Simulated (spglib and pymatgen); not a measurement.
**HoGa3Os in Pm-3m**

Space group Pm-3m (No. 221); a = 6.367 Å, b = 6.367 Å, c = 6.367 Å, α = 90.00°, β = 90.00°, γ = 90.00°

| atom | site | symmetry | x | y | z |
|---|---|---|---|---|---|
| Ho | 3d | 4/mm.m | 0.0000 | 0.0000 | 0.5000 |
| Ga | 8g | .3m | 0.2905 | 0.2905 | 0.2905 |
| Ga | 1a | m-3m | 0.0000 | 0.0000 | 0.0000 |
| Os | 3c | 4/mm.m | 0.0000 | 0.5000 | 0.5000 |

Task: Expand the sites to the full conventional cell.

Result: 15 atoms, in fractional coordinates:

| atom | x | y | z |
|---|---|---|---|
| Ho | 0.0000 | 0.0000 | 0.5000 |
| Ho | 0.0000 | 0.5000 | 0.0000 |
| Ho | 0.5000 | 0.0000 | 0.0000 |
| Ga | 0.2905 | 0.2905 | 0.2905 |
| Ga | 0.2905 | 0.2905 | 0.7095 |
| Ga | 0.2905 | 0.7095 | 0.2905 |
| Ga | 0.2905 | 0.7095 | 0.7095 |
| Ga | 0.7095 | 0.2905 | 0.2905 |
| Ga | 0.7095 | 0.2905 | 0.7095 |
| Ga | 0.7095 | 0.7095 | 0.2905 |
| Ga | 0.7095 | 0.7095 | 0.7095 |
| Ga | 0.0000 | 0.0000 | 0.0000 |
| Os | 0.0000 | 0.5000 | 0.5000 |
| Os | 0.5000 | 0.0000 | 0.5000 |
| Os | 0.5000 | 0.5000 | 0.0000 |

Coordinates from mp-1212057 of the Materials Project (computed, not measured). Worked out with spglib and pymatgen to 0.01 Å.
